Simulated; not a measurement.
Z-matrix (Å, degrees):
```
Na
H 1 1.8918
```
Charge +1, spin multiplicity 2.

All values below come from frozen-core CCSD(T)/def2-TZVPP // PBE0-D3(BJ)/def2-TZVP. The geometry is that of the parent before the electron was removed.

| Property | Value |
|---|---|
| HF energy | -162.16188 Ha |
| MP2 correlation energy | -0.16041 Ha |

Task: Estimate the CCSD correlation energy, the (T) correction, the total energy and the T1 diagnostic.

Result: 
| Property | Result |
|---|---|
| CCSD correlation energy | -0.16544 Ha |
| (T) correction | -0.00196 Ha |
| CCSD(T) total energy | -162.32927 Ha |
| T1 diagnostic | 0.005 |
